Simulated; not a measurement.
# Ti2NOF MXene bilayer (like faces together) in a perpendicular field, part 2 of 3

What dipole does a perpendicular field induce in the Ti2NOF MXene bilayer (like faces together)? A positive field points along +c.

Plane-wave DFT, PBE-D4, built-in PAW.

So far. Step 2 (Relaxation): The lattice constant a goes from 3.029 to 2.984 Å.

## 3. Atoms held, field 0

A sawtooth potential applies the field, turning back in the middle of the vacuum. With the dipole correction the typed value is the field outside the slab. The induced dipole is small, so the SCF threshold is tight.

The cell differs from the one that the last finished run ended in (c 47.776 → 29.812 Å).

input.yaml reads:

```yaml
crystal:
  lattice:
    - [2.9842144047, 0.0, 0.0]
    - [-1.4921072023, 2.5844054848, 0.0]
    - [0.0, 0.0, 29.8118155716]
  atoms:
    - { symbol: F, position: [0.3333333333, 0.6666666667, 0.3018937233] }
    - { symbol: Ti, position: [0.6666666667, 0.3333333333, 0.3445699964] }
    - { symbol: "N", position: [0.0, 0.0, 0.3822738785] }
    - { symbol: Ti, position: [0.3333333333, 0.6666666667, 0.4245637986] }
    - { symbol: O, position: [0.6666666667, 0.3333333333, 0.4562448213] }
    - { symbol: F, position: [0.6666666667, 0.3333333333, 0.6981062767] }
    - { symbol: Ti, position: [0.0, 0.0, 0.6554369039] }
    - { symbol: "N", position: [0.3333333333, 0.6666666667, 0.6177079628] }
    - { symbol: Ti, position: [0.6666666667, 0.3333333333, 0.5753701469] }
    - { symbol: O, position: [0.0, 0.0, 0.5438217836] }
kpoints:
  mp_grid: { grid: [18, 18, 1] }
  band_path:
    path: [[0, 0, 0], [0.5, 0, 0], [0.33333333, 0.33333333, 0], [0, 0, 0]]
    npoints: 16
hamiltonian:
  xc: pbe
  dispersion: d4
scf:
  occupations: { method: fermi_dirac, width: 0.02585 }
  convergence: { dr2_threshold: 1.0e-10 }
efield:
  axis: 3
  dipole_correction: true
  ramp_position: 0.97
  ramp_width: 0.06
  amplitude: 0
output:
  dos: { projected: true, e_range: [-6, 5] }
  bader: true
  write_potential: true
  write_density: true
  volumetric_format: npy
  elf: true
```

Run with:

```bash
dft run input.yaml --threads 4 --pin off --max-ram 6144MiB --backend cpu --events-out ev --progress --plain --runs-dir out
```

Numbers of over 12 decimals in the logs are rounded to 6 here.

The program printed:

```text
[...]
Crystal: 10 atoms, lattice volume = 229.921 Å³
Basis set: ecut = 420 eV, 4371 PW (Γ)
Bands: 52, of which v1, the nominal top of the filled ones, is band 42 counted from 1 (41 counted from 0)
Symmetry: 6 space group operations
[...]
k-points: 37 of 324 (time reversal used)
[...]
SCF iter   1: F=—  HF=-13533.894671 eV  |F-HF|=—  |Δ(HF+E_count)|=         —  Δρ=5.77e-3  dr2=1.71e-1  ethr=1.77e-3  p=0.001 e·Å  D=6.36e-4 V/Å  ΔV_dip=-0.02 eV  dr2_dipole=6.14e-3  V_vac-E_F(+/−)=4.24/4.26 eV  ⟨swp⟩=7.0  Hψ=8156  notcnv=0
efield: sawtooth ramp at fractional position 0.9700 (set: `efield.ramp_position`, or a place that a band, a saddle search or an elastic batch's reference lends), width 0.0600; the density the first Hamiltonian is built on has a dipole p = 0.001 e·Å; the dipole correction subtracts the counter field D = 6.36e-4 V/Å, which shifts the + side's vacuum level by -0.02 eV against the − side's; the planar-averaged density in the ramp window peaks in size at 3.0e-5 e/Å³
[...]
SCF iter   2: F=—  HF=-13533.884845 eV  |F-HF|=—  |Δ(HF+E_count)|=   9.83e-3  Δρ=5.57e-3  dr2=1.10e-1  ethr=2.04e-4  p=0.001 e·Å  D=5.82e-4 V/Å  ΔV_dip=-0.02 eV  dr2_dipole=1.36e-5  V_vac-E_F(+/−)=4.55/4.57 eV  ⟨swp⟩=3.2  Hψ=3784  notcnv=0  defer=136
[...]
SCF iter  10: F=-13533.867966 eV  HF=-13533.867966 eV  |F-HF|=1.35e-10  |Δ(HF+E_count)|=   1.25e-9  Δρ=1.82e-7  dr2=7.73e-11  ethr=1.00e-12  p=0.000 e·Å  D=3.44e-5 V/Å  ΔV_dip=-0.00 eV  dr2_dipole=8.98e-12  V_vac-E_F(+/−)=4.50/4.50 eV  ⟨swp⟩=11.1  Hψ=6368  notcnv=0
SCF 1 converged in 10 iterations: F = -13533.867966 eV  dr2 = 7.73e-11
[...]
NSCF: frozen V_eff on 49 k-points
efield: sawtooth ramp at fractional position 0.9700 (kept from the solve that this one continues, or follows in the run), width 0.0600; the density the first Hamiltonian is built on has a dipole p = 0.000 e·Å; the dipole correction subtracts the counter field D = 3.44e-5 V/Å, which shifts the + side's vacuum level by -0.00 eV against the − side's; the planar-averaged density in the ramp window peaks in size at 6.1e-6 e/Å³
[...]
SCF converged after 10 iterations
Free energy (F): -13533.867966 eV
[...]
Internal energy: -13533.859095 eV  (E = F + TS)
E sigma→0 (E₀):  -13533.863531 eV
Entropy (-TS):   -0.008871 eV (-0.887 meV/atom)
Fermi energy:    3.371328 eV
Dipole field:    D = 0.000031 V/Å  (p = 0.000039 e·Å, saw-weighted, corrected)
Work function:   Φ+ = 4.5014 eV   Φ− = 4.5023 eV
Levels:          The Fermi level and band energies are counted from a zero that moves with the ramp; work functions are not
[...]
--- Band table (eV; the first three rows and the last of 37) ---
  k-point 0: bands = [... 38 lower, 0.0238, 0.0484, 3.3128, 3.3128, 3.3176, 3.3176, 3.7551, 3.8575, ... 6 higher]
  k-point 1: bands = [... 38 lower, -0.0208, 0.1402, 3.2646, 3.2688, 3.3580, 3.3627, 3.7717, 3.8616, ... 6 higher]
  k-point 2: bands = [... 38 lower, -0.0479, 0.1976, 3.1335, 3.1395, 3.4865, 3.4911, 3.8025, 3.8522, ... 6 higher]
  k-point 36: bands = [... 38 lower, -0.3450, -0.2581, 3.7427, 3.7452, 3.9682, 3.9721, 4.3294, 4.3337, ... 6 higher]
--- Bader charges: 10 sites ---
  site symbol  charge [e]  shift [e]
     0      F     -0.7682     0.0002
     1     Ti      1.7197     0.0007
     2      N     -1.7791     0.0009
     3     Ti      1.9642     0.0020
     4      O     -1.1387     0.0020
     5      F     -0.7682     0.0002
     6     Ti      1.7198     0.0007
     7      N     -1.7785     0.0009
     8     Ti      1.9665     0.0021
     9      O     -1.1375     0.0021
  estimated error of the sums over rays = 6.1e-4 e
```

Run time: 70 s. Hardware: 4 threads of Arm Neoverse N1, shared host; peak memory 0.88 GiB; 4.5 min of CPU time.

Reading the cycles: dr2 is the Hartree energy of the density residual (eV), the measure of convergence; HF is the Harris–Foulkes estimate of the energy, which meets the free energy F at convergence.

This step gave:

| Quantity | Value |
| --- | --- |
| energy at zero smearing | -13533.8635 eV |
| work function, upper face | 4.501 eV |
| dipole along the normal | 3.89e-5 e·Å |

Running mean over a fixed 2.5 Å (it still follows the layers) of the planar mean; the ramp of the sawtooth is left out. Table of electron's electrostatic potential energy less the Fermi level by z:

| z (Å) | electron's electrostatic potential energy less the Fermi level (eV) |
| --- | --- |
| 3.5 | 4.50 |
| 4.0 | 4.50 |
| 4.5 | 4.50 |
| 5.0 | 4.50 |
| 5.5 | 4.50 |
| 6.0 | 4.50 |
| 6.5 | 4.48 |
| 7.0 | 4.38 |
| 7.5 | 3.43 |
| 8.0 | 1.25 |
| 8.5 | -1.28 |
| 9.0 | -4.64 |
| 9.5 | -7.93 |
| 10.0 | -10.1 |
| 10.5 | -10.8 |
| 11.0 | -10.9 |
| 11.5 | -11.0 |
| 12.0 | -11.0 |
| 12.5 | -10.8 |
| 13.0 | -9.04 |
| 13.5 | -6.33 |
| 14.0 | -2.79 |
| 14.5 | 0.334 |
| 15.0 | 1.22 |
| 15.5 | -0.687 |
| 16.0 | -4.19 |
| 16.5 | -7.46 |
| 17.0 | -9.88 |
| 17.5 | -11.0 |
| 18.0 | -11.0 |
| 18.5 | -11.0 |
| 19.0 | -10.8 |
| 19.5 | -10.6 |
| 20.0 | -9.44 |
| 20.5 | -6.78 |
| 21.0 | -3.30 |
| 21.5 | -0.277 |
| 22.0 | 2.14 |
| 22.5 | 3.99 |
| 23.0 | 4.44 |
| 23.5 | 4.49 |
| 24.0 | 4.50 |
| 24.5 | 4.50 |
| 25.0 | 4.50 |
| 25.5 | 4.50 |
| 26.0 | 4.50 |
| 26.5 | 4.50 |

The density of states has structure finer than the step of the table below, so its rows give means over 0.2 eV, whole bins alone (the curve runs from -6 to 1.64 eV). Peaks (eV: height): -5.89: 17.5, -5.81: 16.9, -5.26: 22.4, -3.68: 20.0, -3.63: 17.5, 1.17: 21.0, 1.33: 24.8.

Table of density of states by energy, zero at the Fermi level; means over each step:

| energy (eV) | density of states (states/eV a cell) |
| --- | --- |
| -5.8 | 13.7 |
| -5.6 | 5.83 |
| -5.4 | 5.75 |
| -5.2 | 16.7 |
| -5.0 | 5.50 |
| -4.8 | 3.73 |
| -4.6 | 3.38 |
| -4.4 | 1.43 |
| -4.2 | 6.51 |
| -4.0 | 9.62 |
| -3.8 | 7.17 |
| -3.6 | 10.5 |
| -3.4 | 5.14 |
| -3.2 | 1.49 |
| -3.0 | 0 |
| -2.8 | 0 |
| -2.6 | 0 |
| -2.4 | 0 |
| -2.2 | 0 |
| -2.0 | 0 |
| -1.8 | 0 |
| -1.6 | 0 |
| -1.4 | 0 |
| -1.2 | 0 |
| -1.0 | 2.48 |
| -0.8 | 3.72 |
| -0.6 | 3.77 |
| -0.4 | 4.73 |
| -0.2 | 3.47 |
| 0.0 | 4.17 |
| 0.2 | 3.71 |
| 0.4 | 3.70 |
| 0.6 | 4.71 |
| 0.8 | 3.50 |
| 1.0 | 3.85 |
| 1.2 | 12.5 |
| 1.4 | 15.2 |

Projected DOS per atom over height of the atomic layer and energy from the Fermi level. Layers: F Ti N Ti O O Ti N Ti F from below.

Values in states/eV, 22 rows by 10 columns, each cell a mean:
```
0.11 3.23 0.25 3.29 0.20 0.21 3.31 0.25 3.23 0.11
0.07 2.00 0.15 1.93 0.10 0.10 1.95 0.15 2.01 0.07
0.08 1.22 0.08 0.46 0.03 0.03 0.46 0.08 1.22 0.08
0.08 1.30 0.09 0.49 0.08 0.08 0.48 0.09 1.30 0.08
0.07 1.21 0.07 0.61 0.08 0.08 0.62 0.07 1.22 0.07
0.08 1.16 0.08 0.58 0.12 0.12 0.58 0.08 1.16 0.08
0.06 1.05 0.09 0.45 0.21 0.21 0.45 0.09 1.06 0.06
0.03 0.71 0.08 0.27 0.25 0.24 0.26 0.08 0.69 0.03
0.00 0.00 0.00 0.00 0.00 0.00 0.00 0.00 0.00 0.00
0.00 0.00 0.00 0.00 0.00 0.00 0.00 0.00 0.00 0.00
0.00 0.00 0.00 0.00 0.00 0.00 0.00 0.00 0.00 0.00
0.00 0.00 0.00 0.00 0.00 0.00 0.00 0.00 0.00 0.00
0.00 0.00 0.00 0.00 0.00 0.00 0.00 0.00 0.00 0.00
0.02 0.04 0.08 0.03 0.20 0.19 0.03 0.08 0.03 0.02
0.07 0.24 0.55 0.19 1.21 1.15 0.17 0.54 0.22 0.07
0.08 0.31 0.91 0.44 2.43 3.03 0.48 1.03 0.34 0.09
0.06 0.24 0.76 0.52 3.12 2.41 0.47 0.69 0.23 0.06
0.05 0.11 0.29 0.17 0.56 0.69 0.19 0.28 0.11 0.04
0.10 0.23 0.61 0.28 0.67 0.66 0.28 0.64 0.24 0.10
0.23 0.51 2.20 1.42 1.70 1.70 1.41 2.19 0.51 0.23
0.10 0.25 1.12 0.66 0.76 0.78 0.67 1.10 0.24 0.10
0.52 0.32 2.04 1.03 1.53 1.57 1.03 2.06 0.32 0.52
```
Columns: height of the atomic layer (Å) from 9 to 20.8 (not evenly spaced); rows upwards: energy from the Fermi level (eV) from -5.96 to 1.6.

The electronic bands at the labelled points (eV, zero at the Fermi level):

| point | band 39 | band 40 | band 41 | band 42 | band 43 | band 44 | band 45 | band 46 |
| --- | --- | --- | --- | --- | --- | --- | --- | --- |
| Γ | -3.35 | -3.32 | -0.06 | -0.06 | -0.05 | -0.05 | 0.38 | 0.49 |
| halfway | -3.52 | -3.38 | -0.73 | -0.68 | 0.70 | 0.71 | 0.71 | 0.71 |
| M | -3.92 | -3.83 | -1.07 | -1.01 | 1.12 | 1.14 | 1.70 | 1.70 |
| halfway | -3.67 | -3.61 | -0.56 | -0.55 | 1.18 | 1.19 | 1.22 | 1.23 |
| K | -3.72 | -3.63 | 0.37 | 0.37 | 0.60 | 0.60 | 0.96 | 0.96 |
| halfway | -3.45 | -3.41 | -0.28 | -0.23 | -0.10 | -0.08 | 1.34 | 1.34 |
| Γ | -3.35 | -3.32 | -0.06 | -0.06 | -0.05 | -0.05 | 0.38 | 0.49 |

ELF in the ca plane at fractional y = 0.333, with atoms of Ti and O and F within 0.2 Å of it. It is the smooth field of the valence electrons, not physical close to the nuclei.

Values, 5 rows by 16 columns, each cell a mean:
```
0.49 0.26 0.17 0.59 0.71 0.08 0.17 0.48 0.24 0.18 0.38 0.74 0.25 0.01 0.00 0.00
0.32 0.35 0.18 0.62 0.72 0.13 0.20 0.32 0.28 0.16 0.55 0.69 0.38 0.01 0.00 0.00
0.49 0.26 0.17 0.59 0.71 0.08 0.17 0.48 0.24 0.18 0.38 0.74 0.25 0.01 0.00 0.00
0.13 0.53 0.23 0.16 0.19 0.13 0.58 0.18 0.51 0.25 0.13 0.17 0.03 0.00 0.00 0.00
0.13 0.53 0.23 0.16 0.19 0.13 0.58 0.18 0.51 0.26 0.13 0.17 0.03 0.00 0.00 0.00
```
Columns run along c (16.0 Å, from fractional 0.33 to 0.86 of the cell), rows up along a (3.0 Å). Atoms in or near the plane, at fractional coordinates: Ti at (0.34, 0.67), O at (0.46, 0.67), F at (0.70, 0.67), Ti at (0.58, 0.67).

Valence density in the ca plane at fractional y = 0.333, with atoms of Ti and O and F within 0.2 Å of it. It is the smooth field of the valence electrons, not physical close to the nuclei.

Ten steps, logarithmic in the rise over the least value, from '0' (0 e/Å³) to '9' (12 e/Å³), each cell a mean:
```
22345420001245643222223454200000000000000000
12578631001268974211125887310000000000000000
13588741001379984211125998410000000000000000
12477631001268873221124786310000000000000000
22344320011235543222223443100000000000000000
33322100012332223333332211000000000000000000
34321100012332223443432110000000000000000000
33322110012332223333332221000000000000000000
```
Columns run along c (16.0 Å, from fractional 0.41 to 0.95 of the cell), rows up along a (3.0 Å). Atoms in or near the plane, at fractional coordinates: O at (0.46, 0.67), F at (0.70, 0.67), Ti at (0.58, 0.67).

Electrostatic potential energy in the ca plane at fractional y = 0.333, with atoms of Ti and O and F within 0.2 Å of it. With pseudopotentials it is smooth inside the atoms' cores, unlike the true potential.

Ten even steps from '0' (-36 eV) to '9' (9 eV), each cell a mean:
```
99999999999999999999875223688877768999998632
99999999999999999999862000478887102899987200
99999999999999999999861000378886000699986200
99999999999999999999873001478887203899997300
99999999999999999999886334788777778999998643
99999999999999999999988777887655789999998877
99999999999999999999988888887644689999999888
99999999999999999999987777888766789999998877
```
Columns run along c (16.0 Å, from fractional 0.05 to 0.59 of the cell; values clipped at the 3rd and 97th percentile), rows up along a (3.0 Å). Atoms in or near the plane, at fractional coordinates: Ti at (0.34, 0.67), O at (0.46, 0.67), Ti at (0.58, 0.67).

The work function of the upper face is 4.50 eV.

## 4. Atoms held, field 0.05 V/Å

input.yaml: that of step 3 with these lines changed.

```diff
@@ -32,6 +32,4 @@
   ramp_width: 0.06
-  amplitude: 0
+  amplitude: 0.05
 output:
-  dos: { projected: true, e_range: [-6, 5] }
-  bader: true
   write_potential: true
@@ -39,2 +37 @@
   volumetric_format: npy
-  elf: true
```

The program printed:

```text
[...]
Crystal: 10 atoms, lattice volume = 229.921 Å³
Basis set: ecut = 420 eV, 4371 PW (Γ)
Bands: 52, of which v1, the nominal top of the filled ones, is band 42 counted from 1 (41 counted from 0)
Symmetry: 6 space group operations
[...]
k-points: 37 of 324 (time reversal used)
[...]
k-point 0: bands = [... 38 lower, 0.0237, 0.0484, 3.3125, 3.3125, 3.3178, 3.3178, 3.7551, 3.8575, ... 6 higher]
  k-point 1: bands = [... 38 lower, -0.0209, 0.1401, 3.2642, 3.2692, 3.3577, 3.3630, 3.7717, 3.8616, ... 6 higher]
  k-point 2: bands = [... 38 lower, -0.0479, 0.1976, 3.1330, 3.1399, 3.4862, 3.4914, 3.8024, 3.8522, ... 6 higher]
  k-point 36: bands = [... 38 lower, -0.3448, -0.2583, 3.7434, 3.7445, 3.9671, 3.9731, 4.3282, 4.3349, ... 6 higher]
[key lines of the parts left out:]
SCF converged after 14 iterations
Free energy (F): -13533.868613 eV
Fermi energy:    3.371302 eV
Dipole field:    D = 0.020331 V/Å  (p = 0.025833 e·Å, saw-weighted, corrected)
```

Run time: 52 s. Hardware: 4 threads; peak memory 0.82 GiB; 3.4 min of CPU time.

The dipole is 0.0258 e·Å.

## 5. Single point, field -0.05 V/Å

input.yaml: that of step 4 with these lines changed.

```diff
@@ -32,3 +32,3 @@
   ramp_width: 0.06
-  amplitude: 0.05
+  amplitude: -0.05
 output:
```

The program printed:

```text
[...]
Crystal: 10 atoms, lattice volume = 229.921 Å³
Basis set: ecut = 420 eV, 4371 PW (Γ)
Bands: 52, of which v1, the nominal top of the filled ones, is band 42 counted from 1 (41 counted from 0)
Symmetry: 6 space group operations
[...]
k-points: 37 of 324 (time reversal used)
[...]
k-point 0: bands = [... 38 lower, 0.0240, 0.0484, 3.3130, 3.3130, 3.3174, 3.3174, 3.7551, 3.8574, ... 6 higher]
  k-point 1: bands = [... 38 lower, -0.0206, 0.1402, 3.2648, 3.2685, 3.3582, 3.3625, 3.7717, 3.8616, ... 6 higher]
  k-point 2: bands = [... 38 lower, -0.0480, 0.1976, 3.1337, 3.1392, 3.4866, 3.4909, 3.8024, 3.8521, ... 6 higher]
  k-point 36: bands = [... 38 lower, -0.3454, -0.2580, 3.7409, 3.7469, 3.9692, 3.9710, 4.3305, 4.3325, ... 6 higher]
[key lines of the parts left out:]
SCF converged after 14 iterations
Free energy (F): -13533.868609 eV
Fermi energy:    3.371286 eV
Dipole field:    D = -0.020265 V/Å  (p = -0.025749 e·Å, saw-weighted, corrected)
```

The job ended after 52 s (4 threads; peak memory 0.82 GiB).

The dipole is -0.0257 e·Å.

## 6. Single point, field 0.1 V/Å

input.yaml: that of step 5 with these lines changed.

```diff
@@ -32,3 +32,3 @@
   ramp_width: 0.06
-  amplitude: -0.05
+  amplitude: 0.1
 output:
```

The program printed:

```text
[...]
Crystal: 10 atoms, lattice volume = 229.921 Å³
Basis set: ecut = 420 eV, 4371 PW (Γ)
Bands: 52, of which v1, the nominal top of the filled ones, is band 42 counted from 1 (41 counted from 0)
Symmetry: 6 space group operations
[...]
k-points: 37 of 324 (time reversal used)
[...]
k-point 0: bands = [... 38 lower, 0.0236, 0.0483, 3.3121, 3.3121, 3.3181, 3.3181, 3.7549, 3.8574, ... 6 higher]
  k-point 1: bands = [... 38 lower, -0.0210, 0.1401, 3.2636, 3.2696, 3.3573, 3.3633, 3.7715, 3.8616, ... 6 higher]
  k-point 2: bands = [... 38 lower, -0.0480, 0.1975, 3.1323, 3.1405, 3.4857, 3.4917, 3.8022, 3.8522, ... 6 higher]
  k-point 36: bands = [... 38 lower, -0.3446, -0.2585, 3.7415, 3.7461, 3.9659, 3.9741, 4.3269, 4.3360, ... 6 higher]
[key lines of the parts left out:]
SCF converged after 14 iterations
Free energy (F): -13533.870549 eV
Fermi energy:    3.371212 eV
Dipole field:    D = 0.040629 V/Å  (p = 0.051624 e·Å, saw-weighted, corrected)
```

Run time: 52 s. Hardware: 4 threads; peak memory 0.82 GiB.

The dipole is 0.0516 e·Å.

## 7. Atoms held, field 0.2 V/Å

input.yaml: that of step 6 with these lines changed.

```diff
@@ -32,3 +32,3 @@
   ramp_width: 0.06
-  amplitude: 0.1
+  amplitude: 0.2
 output:
```

The program printed:

```text
[...]
Crystal: 10 atoms, lattice volume = 229.921 Å³
Basis set: ecut = 420 eV, 4371 PW (Γ)
Bands: 52, of which v1, the nominal top of the filled ones, is band 42 counted from 1 (41 counted from 0)
Symmetry: 6 space group operations
[...]
k-points: 37 of 324 (time reversal used)
[...]
k-point 0: bands = [... 38 lower, 0.0237, 0.0481, 3.3110, 3.3110, 3.3185, 3.3185, 3.7543, 3.8573, ... 6 higher]
  k-point 1: bands = [... 38 lower, -0.0210, 0.1398, 3.2621, 3.2705, 3.3561, 3.3639, 3.7710, 3.8614, ... 6 higher]
  k-point 2: bands = [... 38 lower, -0.0483, 0.1973, 3.1304, 3.1417, 3.4843, 3.4925, 3.8015, 3.8523, ... 6 higher]
  k-point 36: bands = [... 38 lower, -0.3443, -0.2592, 3.7377, 3.7493, 3.9635, 3.9759, 4.3242, 4.3381, ... 6 higher]
[key lines of the parts left out:]
SCF converged after 14 iterations
Free energy (F): -13533.878291 eV
Fermi energy:    3.370837 eV
Dipole field:    D = 0.081228 V/Å  (p = 0.103211 e·Å, saw-weighted, corrected)
```

The job ended after 52 s (4 threads; peak memory 0.82 GiB; 3.4 min of CPU time).

The dipole is 0.103 e·Å.

## 8. Single point, field 0.3 V/Å

input.yaml: that of step 7 with these lines changed.

```diff
@@ -32,4 +32,6 @@
   ramp_width: 0.06
-  amplitude: 0.2
+  amplitude: 0.3
 output:
+  dos: { projected: true, e_range: [-6, 5] }
+  bader: true
   write_potential: true
@@ -37 +39,2 @@
   volumetric_format: npy
+  elf: true
```

The program printed:

```text
[...]
Crystal: 10 atoms, lattice volume = 229.921 Å³
Basis set: ecut = 420 eV, 4371 PW (Γ)
Bands: 52, of which v1, the nominal top of the filled ones, is band 42 counted from 1 (41 counted from 0)
Symmetry: 6 space group operations
[...]
k-points: 37 of 324 (time reversal used)
[...]
--- Bader charges: 10 sites ---
  site symbol  charge [e]  shift [e]
     0      F     -0.7743     0.0002
     1     Ti      1.7129     0.0007
     2      N     -1.7792     0.0009
     3     Ti      1.9643     0.0020
     4      O     -1.1386     0.0020
     5      F     -0.7621     0.0002
     6     Ti      1.7265     0.0007
     7      N     -1.7783     0.0009
     8     Ti      1.9663     0.0021
     9      O     -1.1376     0.0021
  estimated error of the sums over rays = 6.1e-4 e
[key lines of the parts left out:]
SCF converged after 14 iterations
Free energy (F): -13533.891192 eV
Fermi energy:    3.370196 eV
Dipole field:    D = 0.121832 V/Å  (p = 0.154803 e·Å, saw-weighted, corrected)
```

Elapsed: 80 s, on 4 threads; peak memory 0.87 GiB; 5.2 min of CPU time.

The dipole is 0.155 e·Å.

(Continued in part 3 of 3.)

[Logs are printed without paths, hosts, clocks, repeated set-up lines and the standing remarks that a program may print on its own settings, such as how far it seeks lower states.]

[Hosts, paths, dates, database ids (printed as entryN), source tags and the programs' standing remarks are cut or masked in the printed files.]

[Maps of the electrostatic potential energy from the program leave out the sawtooth potential of an applied field or a dipole correction, so their vacuum need not be flat; planar profiles and work functions include it.]

[The density of states shown here was stored with 400 of the rows of the run's finer table, so its peaks can read low, often by over a quarter, or be missed, and its means over a window can be off by a tenth or more.]
